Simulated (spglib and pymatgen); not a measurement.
Space group P-4m2 (No. 115); a = 4.480 Å, b = 4.480 Å, c = 10.965 Å, α = 90.00°, β = 90.00°, γ = 90.00°

```csv
atom,site,symmetry,x,y,z
La,2g,2mm.,0.5000,0.0000,0.2570
Ga,1b,-4m2,0.5000,0.5000,0.0000
Ga,1a,-4m2,0.0000,0.0000,0.0000
Ga,2g,2mm.,0.0000,0.5000,0.1277
Ga,1d,-4m2,0.0000,0.0000,0.5000
Au,2g,2mm.,0.0000,0.5000,0.3559
Au,1c,-4m2,0.5000,0.5000,0.5000
```

Expand the sites to the full conventional cell.

10 atoms, in fractional coordinates:

```csv
atom,x,y,z
La,0.0000,0.5000,0.7430
La,0.5000,0.0000,0.2570
Ga,0.5000,0.5000,0.0000
Ga,0.0000,0.0000,0.0000
Ga,0.0000,0.5000,0.1277
Ga,0.5000,0.0000,0.8723
Ga,0.0000,0.0000,0.5000
Au,0.0000,0.5000,0.3559
Au,0.5000,0.0000,0.6441
Au,0.5000,0.5000,0.5000
```

Structure: Materials Project mp-1223453, relaxed with DFT. By spglib and pymatgen, symprec 0.01 Å.
